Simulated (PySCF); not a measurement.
Vertical excitations of a molecule C2H5FO2Si from TDDFT-PBE/def2-SVPD in PySCF 2.14.0, as energy in eV (oscillator strength): 4.10 (0.003), 5.28 (0.000), 5.68 (0.051), 6.29 (0.005), 6.33 (0.002), 6.64 (0.012), 6.81 (0.005), 7.18 (0.015), 7.22 (0.093), 7.67 (0.021). Lowest triplet (TDA): 3.53 eV. Geometry: B3LYP-D3(BJ)/def2-SVP. The values are those of a single conformer.

Question: Pick the molecule that these values belong to.
A) O[SiH](O)/C=C/F
B) O=CC[Si@H](O)F
C) O=CCO[SiH2]F
D) C=CO[Si@H](O)F

Answer: B, O=CC[Si@H](O)F
